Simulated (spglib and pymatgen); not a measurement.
```cif
data_H16Br4Co2O8
_chemical_formula_sum 'Co2 H16 Br4 O8'
_space_group_name_H-M_alt 'P21/c'
_space_group_IT_number 14
_space_group_name_Hall '-P 2ybc'
_cell_length_a 6.12239
_cell_length_b 7.59582
_cell_length_c 8.65241
_cell_angle_alpha 90.000
_cell_angle_beta 110.278
_cell_angle_gamma 90.000
loop_
_atom_site_label
_atom_site_type_symbol
_atom_site_symmetry_multiplicity
_atom_site_Wyckoff_symbol
_atom_site_fract_x
_atom_site_fract_y
_atom_site_fract_z
_atom_site_occupancy
Co1 Co 2 a 0.00000 0.00000 0.00000 1
H1 H 4 e 0.63120 0.20170 0.00340 1
H2 H 4 e 0.61650 0.31770 0.32050 1
H3 H 4 e 0.10930 0.07100 0.33280 1
H4 H 4 e 0.09600 0.43140 0.21490 1
Br1 Br 4 e 0.30130 0.26990 0.07580 1
O1 O 4 e 0.27150 0.81620 0.06540 1
O2 O 4 e 0.00830 0.99800 0.24140 1
```

List the strongest reflections for Fe Kα radiation (λ = 1.93735 Å).

Simulated powder pattern, Fe Kα, λ = 1.93735 Å (kinematic, ideal powder, no thermal factors, no anomalous dispersion; the 30 strongest lines at most, above 1 %, up to 2θ = 90°):

```csv
2θ (°),d (Å),I/Imax (%),hkl
19.42,5.743,12,(100)
20.12,5.546,40,(011)
24.42,4.581,100,(110)
24.50,4.566,30,(-1 1 1)
27.62,4.058,54,(002)
27.75,4.039,53,(-1 0 2)
29.55,3.798,16,(020)
31.33,3.587,16,(111)
31.40,3.579,43,(012)
31.52,3.566,40,(-1 1 2)
35.61,3.168,69,(120)
35.67,3.163,13,(-1 2 1)
39.35,2.877,28,(102)
39.64,2.857,27,(-2 0 2)
40.89,2.773,13,(022)
40.99,2.767,13,(-1 2 2)
49.43,2.317,18,(130)
49.97,2.293,42,(122)
50.04,2.290,63,(220)
50.21,2.283,42,(-2 2 2)
53.21,2.163,36,(-1 0 4)
53.61,2.148,12,(032)
53.69,2.145,11,(-1 3 2)
59.05,1.966,13,(212)
59.41,1.955,12,(-3 1 2)
60.80,1.914,17,(300)
61.34,1.899,21,(040)+(230)
75.79,1.577,17,(124)+(321)
76.30,1.568,17,(-3 2 4)
85.50,1.427,13,(-1 4 4)
```

Structure: Materials Project mp-23965, relaxed with DFT. Worked out with spglib and pymatgen to 0.01 Å.
